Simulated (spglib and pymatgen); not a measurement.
Space group Pm-3m (No. 221); a = 3.7898 Å, b = 3.7898 Å, c = 3.7898 Å, α = 90.00°, β = 90.00°, γ = 90.00°

| atom | site | symmetry | x | y | z |
|---|---|---|---|---|---|
| Al | 1a | m-3m | 0.0000 | 0.0000 | 0.0000 |
| Fe | 3c | 4/mm.m | 0.0000 | 0.5000 | 0.5000 |
| C | 1b | m-3m | 0.5000 | 0.5000 | 0.5000 |

Problem. Do the factor-group analysis of the Γ-point phonons.

Solution. Point group m-3m, 5 atoms in the primitive cell, 15 modes. Γ = 4T1u + T2u. Acoustic: T1u. IR active: 3T1u. Raman active: none. Silent: T2u. (Labels as in phonopy's character tables, standard setting.)

The structure is the DFT-relaxed one (GGA, GGA+U or r2SCAN) of Materials Project entry mp-22793. By spglib and pymatgen, symprec 0.01 Å.
